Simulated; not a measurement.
## A self-consistent single point of Ti₂GeC (P1, 8 atoms in the cell) with the unnamed code

Computed with PBEsol, default PAW files made with PBE (plane waves; the unnamed code).

Input as run:

Input for the unnamed code:
```yaml
crystal:
  lattice:
    - [3.052687, 0.000000, 0.000000]
    - [-1.526343, 2.643704, 0.000000]
    - [0.000000, 0.000000, 13.683722]
  atoms:
    - { symbol: Ge, position: [0.337880, 0.670809, 0.749840] }
    - { symbol: Ge, position: [0.650838, 0.318052, 0.247284] }
    - { symbol: Ti, position: [0.339513, 0.670105, 0.088568] }
    - { symbol: Ti, position: [0.677402, 0.346275, 0.585886] }
    - { symbol: Ti, position: [0.664953, 0.340032, 0.912698] }
    - { symbol: Ti, position: [0.331223, 0.663696, 0.414382] }
    - { symbol: C, position: [0.007145, 0.000042, 0.000864] }
    - { symbol: C, position: [-0.008952, -0.009011, 0.500478] }
basis:
  ecutwfc: 420.0
kpoints:
  mp_grid:
    grid: [8, 8, 2]
hamiltonian:
  xc: pbesol
  pseudopotentials:
    kind: paw
scf:
  occupations:
    method: methfessel_paxton
    width: 0.1
output:
  forces: true
  eigenvalues: true
  stress: true
```

Output, abridged:

```
WARN dft: RAYON_NUM_THREADS=1 ignored (pool sized by the plan → 1); use --threads N
Pseudopotentials: kind: paw
Pseudopotential: Ge, paw, valence charge 14
Pseudopotential: Ti, paw, valence charge 12
Pseudopotential: C, paw, valence charge 4
Crystal: 8 atoms, lattice volume = 110.433 Å³
Basis set: ecut = 420 eV, 2157 PW (Γ), exchange–correlation on 48×48×192 points (8 copies of the dense FFT grid, shifted against one another)
Bands: 51, of which v1, the nominal top of the filled ones, is band 42 counted from 1 (41 counted from 0)
Symmetry: 1 space group operations
Space group: P1 (ITA 1), of the structure as read, at distance tolerance 4.8e-5 Å
k-points: 68 of 128 (time reversal used)
PAW frozen core: Ge, regenerated for the run's functional, and the local potential with it
PAW frozen core: Ti, regenerated for the run's functional, and the local potential with it
PAW frozen core: C, regenerated for the run's functional, and the local potential with it
Initial density: superposition of atomic densities (neutral atoms: chi_scale 0, normalization atom), corrected by the library's trained network
Initial wavefunctions: pseudopotential atomic-orbital guess
Eigensolver: davidson
Functional: x = pbesol(κ = 0.804, μ = 0.12345679012345678), c = pbesol(β = 0.046)
SCF iter   1: F=—  HF=-18902.832460 eV  |F-HF|=—  |Δ(HF+E_count)|=         —  Δρ=5.74e-3  dr2=6.27e-2  ethr=1.77e-3  ⟨swp⟩=5.2  Hψ=13302  notcnv=0
all-band conjugate gradients solve this SCF's bands
preconditioner: auto → Kerker (q_TF=auto, 2.607 Å⁻¹)
SCF iter   2: F=—  HF=-18902.822605 eV  |F-HF|=—  |Δ(HF+E_count)|=   9.86e-3  S|Δr|=    0.00e0  Δρ=2.99e-3  dr2=2.51e-2  ethr=7.47e-5  ⟨swp⟩=1.1  Hψ=4016  notcnv=0
SCF iter   3: F=—  HF=-18902.818365 eV  |F-HF|=—  |Δ(HF+E_count)|=   4.24e-3  S|Δr|=    0.00e0  Δρ=9.56e-4  dr2=4.46e-3  ethr=2.98e-5  ⟨swp⟩=2.6  Hψ=4953  notcnv=0
SCF iter   4: F=—  HF=-18902.817597 eV  |F-HF|=—  |Δ(HF+E_count)|=   7.68e-4  S|Δr|=    0.00e0  Δρ=3.11e-4  dr2=3.43e-4  ethr=5.31e-6  ⟨swp⟩=2.0  Hψ=4929  notcnv=0
SCF iter   5: F=—  HF=-18902.817528 eV  |F-HF|=—  |Δ(HF+E_count)|=   6.92e-5  S|Δr|=    0.00e0  Δρ=1.31e-4  dr2=4.87e-5  ethr=4.09e-7  ⟨swp⟩=2.0  Hψ=4935  notcnv=0
SCF iter   6: F=—  HF=-18902.817556 eV  |F-HF|=—  |Δ(HF+E_count)|=   2.83e-5  S|Δr|=    0.00e0  Δρ=4.48e-5  dr2=3.29e-6  ethr=5.79e-8  ⟨swp⟩=2.0  Hψ=3934  notcnv=0
SCF iter   7: F=—  HF=-18902.817555 eV  |F-HF|=—  |Δ(HF+E_count)|=   5.79e-7  S|Δr|=    0.00e0  Δρ=1.09e-5  dr2=2.68e-7  ethr=3.91e-9  ⟨swp⟩=2.0  Hψ=4345  notcnv=0
SCF iter   8: F=-18902.817555 eV  HF=-18902.817555 eV  |F-HF|=2.27e-8  |Δ(HF+E_count)|=   3.00e-8  S|Δr|=    0.00e0  Δρ=2.67e-6  dr2=2.48e-8  ethr=1.19e-10  ⟨swp⟩=9.1  Hψ=12825  notcnv=0
SCF 1 converged in 8 iterations: F = -18902.817555 eV  dr2 = 2.48e-8
SCF converged after 8 iterations
Stability not checked (fill_not_monotonic)
Free energy (F): -18902.817555 eV
Harris-Foulkes:  -18902.817555 eV  (|F-HF|=2.27e-8)
Internal energy: -18902.815868 eV  (E = F + TS)
E sigma→0 (E₀):  -18902.817133 eV
Entropy (-TS):   -0.001687 eV (-0.211 meV/atom)
Fermi energy:    13.584169 eV
--- Per-component energies (eV) ---
  E_band       = -740.687717
  E_kinetic    = 1491.148837
  E_local      = -7419.236363  (includes V_loc(G=0)·N_el)
  E_nonlocal   = 923.462006
  E_hartree    = 3159.461230
  E_xc         = -637.106617
  E_vxc        = -740.756757  (∫ρ·V_xc dr)
  E_paw        = -8234.063211  (= ΣΔE_a)
  E_vpaw       = -1314.226803  (= ΣTr[D̂ρ^β])
  E_aug_tail   = 0.001057  (compensation charges beyond the density's cutoff)
  E_ewald      = -8188.918417
  E_core_change = 2.435611  (= ΣΔE_core)
  E_smearing   = -0.001687  (= −TS)
  E_closure    = -0.000000  (closes the sum)
  Σ components = -18902.817555   (vs F -18902.817555, Δ=0.00e0)
--- Forces (eV/Å), atoms counted from 1 ---
  atom   1  Ge    -0.01177483     0.00413466    -0.03117310
  atom   2  Ge     0.05031768     0.06409335     0.44170176
  atom   3  Ti     0.01538025    -0.10610523    -0.55595856
  atom   4  Ti    -0.20598733    -0.49268523     0.20137409
  atom   5  Ti     0.28394078    -0.11467573     0.36327556
  atom   6  Ti    -0.08189017    -0.10658879    -0.25458737
  atom   7  C     -0.32973310     0.16925877    -0.05926169
  atom   8  C      0.27974704     0.58256857    -0.10536243
  max |Σ_I F_I| component: 8.25e-6 eV/Å
--- Stress (GPa, compression-positive) ---
       -6.045755      -0.042124      -0.353583
       -0.042124      -5.646646      -0.367310
       -0.353583      -0.367309     -14.076568
  P = ⅓ Tr σ = -8.5897 GPa (-85.897 kbar)
  The stress holds the Pulay correction. Without it, at fixed plane waves, as pw.x and ABINIT print it: P = -8.6965 GPa
--- Band table (eV; the first three rows and the last of 68) ---
  k-point 0: bands = ["-43.1271", "-43.1138", "-43.0585", "-43.0495", "-19.7307", "-19.6754", "-19.3739", "-19.3587", "-19.3095", "-19.2993", "-19.2923", "-19.2885", "-19.2516", "-19.2507", "-19.2495", "-19.2447", "-11.0955", "-11.0954", "-11.0891", [...]
  k-point 1: bands = ["-43.1271", "-43.1138", "-43.0585", "-43.0495", "-19.7306", "-19.6755", "-19.3735", "-19.3590", "-19.3095", "-19.2993", "-19.2923", "-19.2885", "-19.2516", "-19.2507", "-19.2495", "-19.2447", "-11.0955", "-11.0954", "-11.0891", [...]
  k-point 2: bands = ["-43.1180", "-43.1052", "-43.0530", "-43.0436", "-19.7153", "-19.6604", "-19.3967", "-19.3830", "-19.3296", "-19.3288", "-19.3232", "-19.3129", "-19.2978", "-19.2944", "-19.2596", "-19.2578", "-11.0973", "-11.0909", "-11.0846", [...]
  k-point 67: bands = ["-43.0601", "-43.0527", "-43.0251", "-43.0107", "-19.7301", "-19.7074", "-19.6801", "-19.6578", "-19.4713", "-19.4497", "-19.4098", "-19.3982", "-19.3902", "-19.3751", "-19.3085", "-19.3075", "-11.1135", "-11.1069", [...]
```

The run converged in 8 iterations.

The starting cell was generated: these elements placed on a structure prototype, without a prior relaxation; it need not be a known phase or ordering of this composition. Its atoms were displaced at random. Spin polarisation is off. With a pressure of about -9 GPa the cell is away from its equilibrium volume at this level. The unnamed code's pressure includes its estimate of the finite-basis (Pulay) stress.

Cost on one core of a shared machine: roughly 40 s.
